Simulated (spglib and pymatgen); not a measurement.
Simulated powder pattern, Co Kα, λ = 1.79026 Å (kinematic, ideal powder, no thermal factors, no anomalous dispersion; the 14 strongest lines at most, above 1 %, up to 2θ = 90°):

| 2θ (°) | I/Imax (%) |
|---|---|
| 32.47 | 51 |
| 37.67 | 100 |
| 54.33 | 67 |
| 64.74 | 23 |
| 68.00 | 22 |
| 80.43 | 11 |
| 89.44 | 10.0 |

Task: Which structure gives this pattern?
A) AgCl, Fm-3m (No. 225), a = b = c = 5.5453 Å, α = β = γ = 90.00°
B) TlCl, Pm-3m (No. 221), a = b = c = 3.8375 Å, α = β = γ = 90.00°
C) LiCl, Fm-3m (No. 225), a = b = c = 5.0842 Å, α = β = γ = 90.00°
D) AgCl, Cmcm (No. 63), a = 3.7418 Å, b = 11.1132 Å, c = 3.9240 Å, α = β = γ = 90.00°

Result: A, AgCl, Fm-3m (No. 225), a = b = c = 5.5453 Å, α = β = γ = 90.00°

Other candidates: TlCl, DFT-relaxed, Materials Project mp-23167; LiCl, DFT-relaxed, Materials Project mp-22905; AgCl, DFT-relaxed, Materials Project mp-570858.

The structure is the DFT-relaxed one (GGA, GGA+U or r2SCAN) of Materials Project entry mp-22922. Analysis: spglib and pymatgen, 0.01 Å.
